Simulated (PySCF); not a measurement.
Gas-phase reaction: GeF₂ + GeH₂F₂ + 2 F ⇌ 2 GeHF₃

Energies from PySCF, thermal terms from the rigid-rotor harmonic-oscillator model, ideal gas at 1 bar. † marks an energy on the PBE0/def2-TZVP geometry and frequencies. MP2 freezes the core. Open shells (unrestricted): F (multiplicity 2); the rest are closed-shell singlets. Spin-orbit splitting is ignored; it lowers the true energy and changes the entropy of F. B3LYP is the form with VWN-RPA correlation. Ge: all electrons, no relativistic terms. GeH₂F₂, GeHF₃: computed as isolated molecules; such fragments, hydroxides, amides, oligomers or adducts are transient or little studied in the gas. MP2 isn't extrapolated to the basis-set limit.

```csv
level,"ΔH°(298 K), kJ"
B3LYP/def2-TZVP†,-810
HF/def2-TZVP†,-619
MP2/def2-SVP†,-878
LDA/def2-TZVP†,(withheld)
ωB97X-V/def2-TZVP†,(withheld)
```

Q: Complete the blanks.

A: 
- LDA/def2-TZVP†, ΔH°(298 K), kJ: -1016
- ωB97X-V/def2-TZVP†, ΔH°(298 K), kJ: -855
